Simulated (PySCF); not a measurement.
BHN, SMILES [B]=N (connectivity only; charge and spin as stated), charge +1, multiplicity 1.

The structure is a stationary point at ωB97X-D3(BJ)/def2-TZVPD. The multiplicity is an assumed one; other spin states were not compared. The isomer is the one that the SMILES or the coordinates give; other isomers of the formula were not compared.

Two levels are set side by side: TDDFT-PBE/def2-TZVPD (PySCF) and TDDFT-M06-2X/def2-TZVPD (PySCF). Vertical, same geometry. The lowest singlet is HOMO−1→LUMO 101 % with PBE and HOMO→LUMO 162 % with the other functional; states are paired by order. Differences are taken from unrounded values.

```csv
quantity,TDDFT-M06-2X
lowest singlet excitation (eV),0.28
lowest triplet excitation (TDA) (eV),5.88
first bright state (f over 0.05) (eV),11.65
its oscillator strength,0.07
```

**Question.** What does TDDFT-PBE give, and how far is it from TDDFT-M06-2X? (Estimate from the structure and the level; the computed values follow.)

**Answer.** 
```tsv
quantity	TDDFT-PBE	TDDFT-PBE minus TDDFT-M06-2X
lowest singlet excitation (eV)	0.49	0.22
lowest triplet excitation (TDA) (eV)	5.49	-0.39
first bright state (f over 0.05) (eV)	11.29	-0.37
its oscillator strength	0.06	-0.01
```

Rough cost on one machine, each run with all the roots and properties that it gave: TDDFT-M06-2X against TDDFT-PBE about 10 times.
